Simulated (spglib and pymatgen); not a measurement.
```cif
data_O12Rb8Te4
_chemical_formula_sum 'Rb8 Te4 O12'
_space_group_name_H-M_alt 'C2/m'
_space_group_IT_number 12
_space_group_name_Hall '-C 2y'
_cell_length_a 11.64666
_cell_length_b 6.43607
_cell_length_c 7.51176
_cell_angle_alpha 90.000
_cell_angle_beta 94.942
_cell_angle_gamma 90.000
loop_
_atom_site_label
_atom_site_type_symbol
_atom_site_symmetry_multiplicity
_atom_site_Wyckoff_symbol
_atom_site_fract_x
_atom_site_fract_y
_atom_site_fract_z
_atom_site_occupancy
Rb1 Rb 2 a 0.00000 0.00000 0.00000 1
Rb2 Rb 4 i 0.18158 0.50000 0.13667 1
Rb3 Rb 2 c 0.50000 0.50000 0.50000 1
Te1 Te 4 i 0.33781 0.00000 0.34446 1
O1 O 8 j 0.38776 0.22283 0.21403 1
O2 O 4 i 0.18178 0.00000 0.26956 1
```

Do the factor-group analysis of the Γ-point phonons.

Point group 2/m, 12 atoms in the primitive cell, 36 modes. Γ = 9Ag + 6Bg + 8Au + 13Bu. Acoustic: Au + 2Bu. IR active: 7Au + 11Bu. Raman active: 9Ag + 6Bg. Silent: none. (Labels as in phonopy's character tables, standard setting.)

State what symmetry allows for the dielectric, piezoelectric and elastic tensors.


| Quantity | Value |
|---|---|
| Point group | 2/m |
| Centre of inversion | yes |
| Chiral (Sohncke) group | no |
| Spontaneous polarisation | forbidden |
| Dielectric tensor | 4 independent; non-zero ε11, ε22, ε33, ε13 |
| Piezoelectric tensor | all zero |
| Elastic tensor | 13 independent; non-zero C11, C12, C13, C15, C22, C23, C25, C33, C35, C44, C46, C55, C66 |

(Cartesian frame: b along y, a along x; Voigt indices.)

Coordinates from mp-8248 of the Materials Project (computed, not measured). Analysis: spglib and pymatgen, 0.01 Å.
